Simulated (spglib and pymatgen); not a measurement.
Y$_{3}$Al$_{2}$ in P4₂/mnm

```cif
data_Al8Y12
_chemical_formula_sum 'Y12 Al8'
_space_group_name_H-M_alt 'P42/mnm'
_space_group_IT_number 136
_space_group_name_Hall '-P 4n 2n'
_cell_length_a 8.23629
_cell_length_b 8.23629
_cell_length_c 7.67812
_cell_angle_alpha 90.000
_cell_angle_beta 90.000
_cell_angle_gamma 90.000
loop_
_atom_site_label
_atom_site_type_symbol
_atom_site_symmetry_multiplicity
_atom_site_Wyckoff_symbol
_atom_site_fract_x
_atom_site_fract_y
_atom_site_fract_z
_atom_site_occupancy
Y1 Y 4 d 0.00000 0.50000 0.25000 1
Y2 Y 4 f 0.15310 0.15310 0.00000 1
Y3 Y 4 g 0.20056 0.20056 0.50000 1
Al1 Al 8 j 0.38199 0.38199 0.19748 1
```

### Question
What layers does a cut along (001) meet, and what is the surface unit cell?

### Answer
Surface mesh 8.236 Å × 8.236 Å, angle 90.0°, area 67.84 Å². The stacking repeats (up to a lateral shift) every 7.678 Å. Layers (atoms within 0.1 Å grouped), per mesh:

```
layer  height (Å)  atoms  gap to next (Å)
-----  ----------  -----  ---------------
1            0.00     Y4             1.52
2            1.52    Al2             0.40
3            1.92     Y2             0.40
4            2.32    Al2             1.52
5            3.84     Y4             1.52
6            5.36    Al2             0.40
7            5.76     Y2             0.40
8            6.16    Al2             1.52
```

Coordinates from mp-16723 of the Materials Project (computed, not measured). By spglib and pymatgen, symprec 0.01 Å.
